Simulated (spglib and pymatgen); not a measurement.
Space group I-43m (No. 217); a = b = c = 10.626 Å, α = β = γ = 90.00°

```json
[
 {"atom": "Ag", "site": "12e", "symmetry": "2.mm", "x": "0.0000", "y": "0.0000", "z": "0.1961"},
 {"atom": "Sn", "site": "8c", "symmetry": ".3m", "x": "0.2058", "y": "0.2058", "z": "0.2058"},
 {"atom": "Ge", "site": "12d", "symmetry": "-4..", "x": "0.0000", "y": "0.2500", "z": "0.5000"},
 {"atom": "P", "site": "24g", "symmetry": "..m", "x": "0.1348", "y": "0.3746", "z": "0.3746"}
]
```

Primitive lattice vectors (Å):
```
-5.3132   5.3132   5.3132
 5.3132  -5.3132   5.3132
 5.3132   5.3132  -5.3132
```

### Question
Compute the reciprocal basis b1, b2, b3 (a_i·b_j = 2π δ_ij).

### Answer
rows in 1/Å:
```
0.0000  0.5913  0.5913
0.5913  0.0000  0.5913
0.5913  0.5913  0.0000
```

Zone volume 0.4134 Å⁻³.

### Question
Reduce the Γ-centred 4×4×4 Monkhorst–Pack mesh by symmetry and time reversal: how many points are left?

### Answer
8 of 64.

### Question
Which high-symmetry points and path would a band plot use?

### Answer
This is not unique; one that fits is the path of Hinuma et al. (seekpath, lattice type cI1): Γ–H, H–N, N–Γ, Γ–P, P–H, P–N.

```csv
point,k1,k2,k3
Γ,0.0000,0.0000,0.0000
H,0.5000,-0.5000,0.5000
N,0.0000,0.0000,0.5000
P,0.2500,0.2500,0.2500
```

Structure: Materials Project mp-17568, relaxed with DFT. Analysis: spglib and pymatgen, 0.01 Å.
